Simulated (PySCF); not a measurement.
Gas-phase reaction: SiH₂ + SiCl₂ + 2 Cl = 2 SiHCl₂

Energies from PySCF, thermal terms from the rigid-rotor harmonic-oscillator model, ideal gas at 1 bar. † marks an energy on the PBE0/def2-TZVP geometry and frequencies. CCSD(T) freezes the core. Open shells (unrestricted): Cl (multiplicity 2), SiHCl₂ (multiplicity 2); the rest are closed-shell singlets. Spin-orbit splitting is ignored; it lowers the true energy and changes the entropy of Cl. B3LYP is the form with VWN-RPA correlation. SiHCl₂: computed as isolated molecules; such fragments, hydroxides, amides, oligomers or adducts are transient or little studied in the gas. CCSD(T) isn't extrapolated to the basis-set limit.

PBE0/def2-SVP† gives ΔH°(298 K) = -656 kJ.

What do CCSD(T)/def2-TZVPP†, B3LYP/def2-TZVP†, ωB97M-V/def2-TZVP† give?

CCSD(T)/def2-TZVPP†: -616 kJ; B3LYP/def2-TZVP†: -616 kJ; ωB97M-V/def2-TZVP†: -634 kJ. For scale, ΔH°(298 K) is -656 kJ at this level, -634 kJ at ωB97M-V/def2-TZVP†, and runs from -769 to -512 kJ over the 20 levels computed.
